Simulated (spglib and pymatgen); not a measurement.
```
Ni(SbO3)2
1.0
    4.65170     0.00000     0.00000
    0.00000     4.65170     0.00000
    0.00000     0.00000     9.24959
Ni Sb O
2 4 12
Direct
  0.00000   0.00000   0.00000
  0.50000   0.50000   0.50000
  0.00000   0.00000   0.33240
  0.00000   0.00000   0.66760
  0.50000   0.50000   0.16760
  0.50000   0.50000   0.83240
  0.30860   0.69140   0.00000
  0.69140   0.30860   0.00000
  0.19140   0.19140   0.50000
  0.80860   0.80860   0.50000
  0.30270   0.69730   0.32920
  0.69730   0.30270   0.67080
  0.19730   0.19730   0.17080
  0.80270   0.80270   0.82920
  0.69730   0.30270   0.32920
  0.30270   0.69730   0.67080
  0.80270   0.80270   0.17080
  0.19730   0.19730   0.82920
```

Task: Give the reciprocal lattice vectors (with 2π) and the volume of the Brillouin zone.

Result: rows in 1/Å:
```
1.3507  0.0000  0.0000
0.0000  1.3507  0.0000
0.0000  0.0000  0.6793
```

Zone volume 1.239 Å⁻³.

Task: How many irreducible k-points remain of a Γ-centred 10×10×6 mesh, with time reversal?

Result: 84 of 600.

Coordinates from mp-505271 of the Materials Project (computed, not measured). (spglib and pymatgen; tolerance 0.01 Å.)
